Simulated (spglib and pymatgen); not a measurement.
# As$_{4}$Se$_{3}$ structure problem

The cell below is in an arbitrary setting: basis, origin, orientation and order of atoms are not standard.

```cif
data_As16Se12
_chemical_formula_sum 'As16 Se12'
_space_group_name_H-M_alt 'P 1'
_space_group_IT_number 1
_cell_length_a 14.49755
_cell_length_b 9.79605
_cell_length_c 13.56591
_cell_angle_alpha 90.000
_cell_angle_beta 125.503
_cell_angle_gamma 47.491
loop_
_space_group_symop_operation_xyz
  'x, y, z'
loop_
_atom_site_label
_atom_site_type_symbol
_atom_site_fract_x
_atom_site_fract_y
_atom_site_fract_z
_atom_site_occupancy
As1 As 0.57462 0.21566 0.03793 1
As2 As 0.56193 0.06739 0.88875 1
As3 As 0.91046 0.85194 0.53793 1
As4 As 0.05506 0.88952 0.03793 1
As5 As 0.56193 0.86143 0.38875 1
As6 As 0.91046 0.37982 0.03793 1
As7 As 0.05506 0.05304 0.53793 1
As8 As 0.57462 0.68778 0.53793 1
As9 As 0.92315 0.20617 0.18711 1
As10 As 0.86029 0.56307 0.68711 1
As11 As 0.43002 0.17808 0.53793 1
As12 As 0.62479 0.29857 0.38875 1
As13 As 0.43002 0.01456 0.03793 1
As14 As 0.62479 0.50453 0.88875 1
As15 As 0.86029 0.76903 0.18711 1
As16 As 0.92315 0.00021 0.68711 1
Se1 Se 0.79180 0.65501 0.25284 1
Se2 Se 0.36198 0.08483 0.82302 1
Se3 Se 0.69328 0.25353 0.82302 1
Se4 Se 0.10708 0.07432 0.03793 1
Se5 Se 0.12310 0.82371 0.25284 1
Se6 Se 0.69328 0.41259 0.32302 1
Se7 Se 0.36198 0.24389 0.32302 1
Se8 Se 0.12310 0.98277 0.75284 1
Se9 Se 0.10708 0.76420 0.53793 1
Se10 Se 0.37800 0.30340 0.03793 1
Se11 Se 0.37800 0.99328 0.53793 1
Se12 Se 0.79180 0.81407 0.75284 1
```

Task: What is the symmetry of this crystal? Give space group, standard cell and sites.

Result: Orthorhombic, point group mmm, Pearson symbol oP28; the primitive cell holds 28 atoms. Sites, in one of the equivalent choices of origin:

Space group Pnma (No. 62); a = 9.7960 Å, b = 8.3557 Å, c = 10.6872 Å, α = β = γ = 90.00°

| atom | site | symmetry | x | y | z |
|---|---|---|---|---|---|
| As | 4c | .m. | 0.0139 | 0.2500 | 0.0821 |
| As | 4c | .m. | 0.1682 | 0.2500 | 0.5625 |
| As | 8d | 1 | 0.3530 | 0.1008 | 0.2814 |
| Se | 8d | 1 | 0.1705 | 0.0351 | 0.4157 |
| Se | 4c | .m. | 0.0949 | 0.7500 | 0.1145 |

Coordinates from mp-1194350 of the Materials Project (computed, not measured). (spglib and pymatgen; tolerance 0.01 Å.)
